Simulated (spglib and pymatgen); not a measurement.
```cif
data_AgPt
_chemical_formula_sum 'Ag1 Pt1'
_space_group_name_H-M_alt 'P-6m2'
_space_group_IT_number 187
_space_group_name_Hall 'P -6 2'
_cell_length_a 2.78305
_cell_length_b 2.78305
_cell_length_c 4.79511
_cell_angle_alpha 90.000
_cell_angle_beta 90.000
_cell_angle_gamma 120.000
loop_
_atom_site_label
_atom_site_type_symbol
_atom_site_symmetry_multiplicity
_atom_site_Wyckoff_symbol
_atom_site_fract_x
_atom_site_fract_y
_atom_site_fract_z
_atom_site_occupancy
Ag1 Ag 1 b 0.00000 0.00000 0.50000 1
Pt1 Pt 1 e 0.66667 0.33333 0.00000 1
```

Problem. How many optical modes are there at Γ, of which symmetry, and which show in IR and Raman spectra?

Solution. Point group -6m2, 2 atoms in the primitive cell, 6 modes. Γ = 2E' + 2A2''. Acoustic: E' + A2''. IR active: E' + A2''. Raman active: E'. Silent: none. (Labels as in phonopy's character tables, standard setting.)

The structure is the DFT-relaxed one (GGA, GGA+U or r2SCAN) of Materials Project entry mp-1183209. Analysis: spglib and pymatgen, 0.01 Å.
